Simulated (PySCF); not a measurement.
Gas-phase reaction: SnCl2 + SnH4 → 2 SnH2 + Cl2

Energies from PySCF (xtb for GFN2), thermal terms from the rigid-rotor harmonic-oscillator model, ideal gas at 1 bar. † marks an energy on the PBE0/def2-TZVP geometry and frequencies; other levels use their own. MP2 and CCSD(T) freeze the core. All species are closed-shell singlets. Sn: scalar-relativistic def2 core potential, no spin-orbit coupling. SnH2: computed as isolated molecules; such fragments, hydroxides, amides, oligomers or adducts are transient or little studied in the gas. MP2 isn't extrapolated to the basis-set limit; its ΔH°(298 K) is 560.4 kJ in def2-SVP and 560.1 kJ in def2-TZVPP. CCSD(T) isn't extrapolated to the basis-set limit; its ΔH°(298 K) is 524.5 kJ in def2-SVP and 531.2 kJ in def2-TZVPP. The harmonic model lacks anharmonicity and excited electronic states, which grow with temperature; levels with a mode under 35 cm⁻¹ are left out. Soft modes under 120 cm⁻¹ make the harmonic entropy rough for SnCl2.

ΔH° and ΔS° at 298 K: CCSD(T)/def2-TZVPP† 531 kJ, 147 J/K; GFN2-xTB 357 kJ, 148 J/K; M06-2X/def2-TZVP† 543 kJ, 147 J/K; MP2/def2-SVP† 560 kJ, 147 J/K.

Q: With the heat capacities included, give log10 K (1 bar) at 500, 600, 800, 1600, 1800 K from CCSD(T)/def2-TZVPP†, GFN2-xTB, M06-2X/def2-TZVP†, MP2/def2-SVP†.

A: 
```csv
T (K),CCSD(T)/def2-TZVPP†,GFN2-xTB,M06-2X/def2-TZVP†,MP2/def2-SVP†
500,-47.8,-29.5,-49.0,-50.9
600,-38.6,-23.3,-39.6,-41.1
800,-27.0,-15.5,-27.8,-28.9
1600,-9.9,-4.0,-10.2,-10.8
1800,-8.0,-2.7,-8.3,-8.8
```
